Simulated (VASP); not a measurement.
# TeS with optPBE-vdW: from relaxation to properties, part 4 of 4

Wanted: the relaxed cell of TeS and its properties. The cell is invented: it takes the structure of a Materials Project entry for Te (space group 166 there), with some of its atoms replaced by other elements, volume scaled by an estimate. It may not be a known or stable phase.

VASP 6.6.1; optPBE-vdW; plane waves and PAW (Te, S); invented cell.

Still holding for the runs below: The k-mesh is coarse for a metal.

So far. Step 5 (Bands along the symmetry lines (optPBE-vdW)): There is no gap at this level. Step 6 (Total and projected DOS (optPBE-vdW)): The finer mesh and the other smearing move the Fermi level by -0.09 eV from the 7×7×8 run, one measure of the sampling error in the zero of the bands above. Of the states within 0.3 eV of the Fermi level, the largest shares in the PAW spheres are Te p 35 % and S p 18 %. The relaxed cell has a = 3.920, c = 3.412 Å (conventional setting).

### Step 7. Core-level energies (optPBE-vdW) (continued)

Kohn-Sham core levels. Core levels, by row:

```csv
atom,shell,level below the Fermi level (eV)
Te1,1s,31617
Te1,2s,4844
Te1,2p,4348
Te1,3s,960.6
Te1,3p,799.3
Te1,3d,555.5
Te1,4s,160
Te1,4p,110.1
Te1,4d,37.35
S2,1s,2400
S2,2s,205.6
S2,2p,150.3
```

### Step 8. Field gradients at the nuclei (optPBE-vdW)

Field gradients probe how far the charge around each nucleus departs from cubic symmetry; LASPH keeps the non-spherical terms inside the spheres.

INCAR reads:

```
SYSTEM = TeS
PREC = Accurate
ENCUT = 400
EDIFF = 1E-07
NELM = 100
ISMEAR = -1
SIGMA = 0.05
LREAL = .FALSE.
ALGO = Normal
GGA = OR
AGGAC = 0
LUSE_VDW = .TRUE.
LASPH = .TRUE.
NBANDS = 12
LORBIT = 11
LWAVE = .FALSE.
LCHARG = .FALSE.
LEFG = .TRUE.
```

POSCAR reads:

```
TeS
1.0
    3.9201868337      0.0000000000      0.0000000000
    0.0000000000      3.9201868337      0.0000000000
    0.0000000000      0.0000000000      3.4123819499
Te S
1 1
Direct
    0.0000000000      0.0000000000      0.5000000000
    0.5000000000      0.5000000000      0.5000000000
```

KPOINTS reads:

```
Automatic mesh
0
Gamma
7 7 8
0 0 0
```

PAW data sets: Te and S (PBE family, release 64).

Launch:

```console
mpirun -np 1 vasp_std
```

Output:

```text
[... set-up lines as in an earlier step ...]
 entering main loop
       N       E                     dE             d eps       ncg     rms          rms(c)
[... 12 cycles as in an earlier step ...]
DAV:  13    -0.322092360821E+01   -0.10079E-06   -0.24783E-06  1512   0.888E-03    0.549E-03
DAV:  14    -0.322092373609E+01   -0.12788E-06   -0.24563E-07  1396   0.292E-03    0.166E-03
DAV:  15    -0.322092376759E+01   -0.31503E-07   -0.45158E-08   852   0.111E-03
ion   1
     0.0000000     0.0000000     0.0000000     0.4052418     0.0000000    -0.0000000
     0.0000585     0.0000000     0.0000000     0.4052418     0.0000000    -0.0000000
     0.0000806     0.0000000     0.0000000     0.4052418     0.0000000    -0.0000000
     0.0001110     0.0000000     0.0000000     0.4052418     0.0000000    -0.0000000
     0.0001528     0.0000000     0.0000000     0.4052419     0.0000000    -0.0000000

     0.0000000     0.0000000    -0.0000000   168.2279350     0.0000000    -0.0000000
     0.0000585     0.0000000    -0.0000000   168.1875255     0.0000000    -0.0000000
     0.0000806     0.0000000    -0.0000000   168.1661269     0.0000000    -0.0000000
     0.0001110     0.0000000    -0.0000000   168.1321411     0.0000000    -0.0000000
     0.0001528     0.0000000    -0.0000000   168.0783905     0.0000000    -0.0000000

ion   2
     0.0000000     0.0000000     0.0000000    10.5176359     0.0000000    -0.0000000
     0.0000369     0.0000000     0.0000000    10.5176359     0.0000000    -0.0000000
     0.0000508     0.0000000     0.0000000    10.5176358     0.0000000    -0.0000000
     0.0000700     0.0000000     0.0000000    10.5176358     0.0000000    -0.0000000
     0.0000964     0.0000000     0.0000000    10.5176356     0.0000000    -0.0000000

     0.0000000     0.0000000     0.0000000   164.9637473     0.0000000    -0.0000000
     0.0000369     0.0000000     0.0000000   164.9632757     0.0000000    -0.0000000
     0.0000508     0.0000000     0.0000000   164.9629891     0.0000000    -0.0000000
     0.0000700     0.0000000     0.0000000   164.9625129     0.0000000    -0.0000000
     0.0000964     0.0000000     0.0000000   164.9617276     0.0000000    -0.0000000

   1 F= -.32209238E+01 E0= -.32179060E+01  d E =-.603560E-02
```

It took 65 s on 1 MPI rank of Intel Xeon Platinum 8259CL at 2.50GHz (Skylake/Cascade Lake), shared host; peak memory 0.31 GiB.

From OUTCAR (step 8):

```text
   NELECT =      12.0000    total number of electrons

 E-fermi :   5.7758

 k-point     1 :       0.0000    0.0000    0.0000
  band No.  band energies     occupation
      1      -8.9901      2.00000
      2      -3.4990      2.00000
      3       1.2634      2.00000
      4       1.2634      2.00000
      5       4.2558      2.00000
      6       8.3357      0.00000
      7       8.5177      0.00000
      8       8.5177      0.00000
      9       8.9159      0.00000
     10      10.6976      0.00000
    ...

Total vdW correction in eV:      1.9927909

  Total        0.0036483      0.0036483      0.0075385      0.0000000     -0.0000000      0.0000000
  in kB        0.1114617      0.1114617      0.2303155      0.0000000     -0.0000000      0.0000000
  external PRESSURE =       0.1510796 kB  Pullay stress =       0.0000000 kB

  FREE ENERGIE OF THE ION-ELECTRON SYSTEM (eV)
  ---------------------------------------------------
  free  energy   TOTEN  =        -3.2209237676 eV

  energy  without entropy=       -3.2148881701  energy(sigma->0) =       -3.21790597

Total vdW correction in eV:      1.9927867

 Electric field gradients after diagonalization (V/A^2)
 (convention: |V_zz| > |V_xx| > |V_yy|)
----------------------------------------------------------------------
 ion       V_xx      V_yy      V_zz     asymmetry (V_yy - V_xx)/ V_zz
----------------------------------------------------------------------
   1     106.284   106.284  -212.568       0.000
   2     103.872   103.872  -207.744       0.000
----------------------------------------------------------------------

[... 10 parts as in an earlier step ...]

[... 8 further parts left out ...]
```

Numbers from this step:

```
SCF cycles : 15
pressure   : 0.01511 GPa
```

Electric field gradients, by row:

```
atom  Vxx (V/Å²)  Vyy (V/Å²)  Vzz (V/Å²)  asymmetry
 Te1       106.3       106.3      -212.6          0
  S2       103.9       103.9      -207.7          0
```

The largest gradient, -212.57 V/Å², sits on Te1; the stable nuclei of Te have no quadrupole moment in their ground state, so NMR and NQR don't see it.

### Step 9. Summary of results

| Quantity | Value |
| --- | --- |
| relaxed volume | 26.22 Å³/atom |
| relaxed conventional cell a, b, c | 3.920, 3.920, 3.412 Å |
| space group after relaxing, within 0.02 Å | P4/mmm (No. 123) |
| band gap | none, a metal |
| DOS at the Fermi level | 1.15 states/eV/cell |
| shallowest level of the frozen cores | Te1 4d, 37.3 eV deep |
| largest field gradient Vzz | -212.57 V/Å² on Te1 |

In words: With optPBE-vdW, TeS relaxes to 26.22 Å³/atom in space group P4/mmm (held by the symmetry of the run) and comes out as a metal. Bands along the symmetry lines (optPBE-vdW): Of the bands kept, 3 cross the Fermi level on this path. Spin-orbit coupling is left out, and with elements this heavy it would split and shift bands near the Fermi level. The k-sampling is coarse for a metal, so the Fermi level, pressures and the shape of the cell carry errors. No search among competing phases was made. All values are for a static lattice at zero temperature.

[Lines on the potential files, build, host, timing and source positions are cut from VASP's logs without a mark.]

[Logs are printed without paths, hosts, clocks, repeated set-up lines and the standing remarks that a program may print on its own settings, such as how far it seeks lower states.]

[Hosts, paths, dates, database ids (printed as entryN), source tags and the programs' standing remarks are cut or masked in the printed files.]

[A measured line is paired with the nearest computed mode of its activity, which favours agreement.]

[In band tables of VASP the shares of atoms and orbitals are scaled to a sum of 1 inside the atoms' spheres.]
